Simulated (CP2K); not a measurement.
Two runs for the C K edge of methylenecyclopropane. Run A: CP2K XAS_TDP, all-electron GAPW, PBEh(45%), aug-cc-pVDZ, TDA, no relativity. Run B differs in one setting.

First lines with a strength over 0.0015. A:

```
                               atom  energy (eV)  states  strength, one atom
           C1 (bonded to C and 2 H)       281.18       1              0.0471
                                          284.06       1              0.0043
                                          284.53       1              0.0175
                                          284.92       1              0.0021
                                          285.20       1              0.0053
                 C2 (bonded to 3 C)       281.42       1              0.0539
                                          285.24       1              0.0177
                                          285.53       1              0.0017
                                          285.72       1              0.0127
                                          286.70       1              0.0092
C3 (bonded to 2 C and 2 H), 2 alike       283.53       1              0.0045
                                          284.22       1              0.0051
                                          284.75       1              0.0182
                                          285.31       1              0.0109
                                          285.36       1              0.0018
```

B:

```
                               atom  energy (eV)  states  strength, one atom
           C1 (bonded to C and 2 H)       287.26       1              0.0461
                                          290.14       1              0.0042
                                          290.62       1              0.0172
                                          291.01       1              0.0021
                                          291.29       1              0.0052
                 C2 (bonded to 3 C)       286.97       1              0.0529
                                          290.79       1              0.0174
                                          291.08       1              0.0017
                                          291.26       1              0.0125
                                          292.24       1              0.0090
C3 (bonded to 2 C and 2 H), 2 alike       289.51       1              0.0044
                                          290.20       1              0.0050
                                          290.73       1              0.0178
                                          291.30       1              0.0106
                                          291.34       1              0.0018
```

Which was it: the basis, GW2X switched on, the functional, scalar relativity switched on?

GW2X switched on. GW2X shifts an atom's lines together and keeps their spacings. Against PBEh(45%) in aug-cc-pVDZ, the leading lines move by +6.08 eV (C1, to 287.26), +5.55 eV (C2, to 286.97) and +5.98 eV (C3, to 290.73).

Measured cost of this study's runs, whether or not they are used above (CP2K, core-level spectrum, PBEh(45%), all-electron, C4H6, 10 atoms, basis aug-cc-pVDZ): 2 runs, 19 to 44 s each, on 2 threads of Arm Neoverse V2, shared host.

[Banner, clock and machine lines of the logs are left out without a mark of their own.]

[Logs are printed without paths, hosts, clocks, repeated set-up lines and the standing remarks that a program may print on its own settings, such as how far it seeks lower states.]

[Hosts, paths, dates, database ids (printed as entryN), source tags and the programs' standing remarks are cut or masked in the printed files.]
